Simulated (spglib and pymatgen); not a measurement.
Total pair distribution g(r) of the ideal crystal, all pairs weighted alike, broadened by a Gaussian of σ = 0.08 Å:

| r (Å) | g(r) |
|---|---|
| 2.9 | 0.00 |
| 3.0 | 0.16 |
| 3.1 | 2.36 |
| 3.2 | 7.54 |
| 3.3 | 5.06 |
| 3.4 | 0.71 |
| 3.5 | 0.11 |
| 3.6 | 1.33 |
| 3.7 | 4.24 |
| 3.8 | 2.85 |
| 3.9 | 0.40 |
| 4.0 | 0.01 |
| 4.1 | 0.00 |
| 4.2 | 0.00 |
| 4.3 | 0.00 |
| 4.4 | 0.00 |
| 4.5 | 0.00 |
| 4.6 | 0.00 |
| 4.7 | 0.00 |
| 4.8 | 0.00 |
| 4.9 | 0.00 |
| 5.0 | 0.02 |
| 5.1 | 0.47 |
| 5.2 | 3.04 |
| 5.3 | 4.13 |
| 5.4 | 1.18 |
| 5.5 | 0.07 |
| 5.6 | 0.00 |
| 5.7 | 0.00 |
| 5.8 | 0.00 |
| 5.9 | 0.01 |
| 6.0 | 0.52 |

**Question.** To which candidate does the pair distribution belong?
(A) InBi, F-43m (No. 216), a = b = c = 6.7671 Å, α = β = γ = 90.00°
(B) InSe, C2/m (No. 12), a = 11.6528 Å, b = 4.1093 Å, c = 5.0730 Å, α = γ = 90.00°, β = 109.86°
(C) HoIn, Pm-3m (No. 221), a = b = c = 3.7279 Å, α = β = γ = 90.00°
(D) InBi, P4/nmm, origin choice 1 (No. 129), a = b = 4.9108 Å, c = 5.2223 Å, α = β = γ = 90.00°

**Answer.** C, HoIn, Pm-3m (No. 221), a = b = c = 3.7279 Å, α = β = γ = 90.00°

Other candidates: InBi, DFT-relaxed, Materials Project mp-23313; InBi, DFT-relaxed, Materials Project mp-1001833; InSe, DFT-relaxed, Materials Project mp-21405.

Structure: Materials Project mp-30728, relaxed with DFT. Analysis: spglib and pymatgen, 0.01 Å.
